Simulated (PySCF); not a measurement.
Computed properties of Al(AsH2)(F)(Me) (CH5AlAsF), SMILES [CH3][Al]([F])[AsH2]

CH5AlAsF, SMILES [CH3][Al]([F])[AsH2]. Coordinates come from a B3LYP-D3(BJ)/def2-SVP optimisation. The structure was generated by enumeration; whether it is a known compound was not checked. One conformer was computed; it need not be the lowest. All values are computed for the isolated molecule unless a solvent is named; none is compared with measurement here.

**Structure.** All 21 harmonic modes at B3LYP-D3(BJ)/def2-SVP (PySCF) are real, so it is a minimum. With heavy atoms numbered as in [Al:1]([AsH2:2])([F:5])[CH3:6], the shortest bond between them is Al1–F5 at 1.675 Å and the longest Al1–As2 at 2.437 Å.

**Vibrations.** The strongest infrared lines (harmonic, unscaled, degenerate partners summed) lie at 860 cm⁻¹ (120 km/mol, Al 47 %, F 47 %), 2181 cm⁻¹ (83 km/mol, H 99 %), 690 cm⁻¹ (77 km/mol, H 67 %, C 20 %, Al 8 %). The softest mode is at 32 cm⁻¹ and the zero-point energy is 33.5 kcal/mol.

**Electronic structure.** ωB97X/def2-TZVP (PySCF) places the frontier levels at -9.41 and 1.04 eV, a gap of 10.45 eV, and gives a dipole moment of 1.81 D and a mean polarisability of 69.2 bohr³. PBE/def2-TZVP (PySCF) at the same geometry gives -6.17 and -1.62 eV, so its gap is 5.90 eV narrower. An orbital gap is neither the optical nor the fundamental gap.

**Excitations.** TDA-CAM-B3LYP/def2-SVPD (PySCF) has S1 at 5.28 eV (235 nm, f = 0.006, weak); the most intense of the 10 singlets computed lies at 5.80 eV (f = 0.21). T1 (TDA) is at 4.65 eV, 0.63 eV under S1. TDA-PBE/def2-SVPD (PySCF) puts S1 at 4.77 eV. No vertical singlet excitation falls in the visible range (under 3.1 eV).

**NMR.** GIAO shifts at KT2/pcSseg-1 (PySCF) (non-relativistic, atoms alike by connectivity averaged): ¹³C at -1.7 ppm against TMS; ¹H from 0.2 to 1.7 ppm against TMS; ¹⁹F at -121.4 ppm against CFCl3.
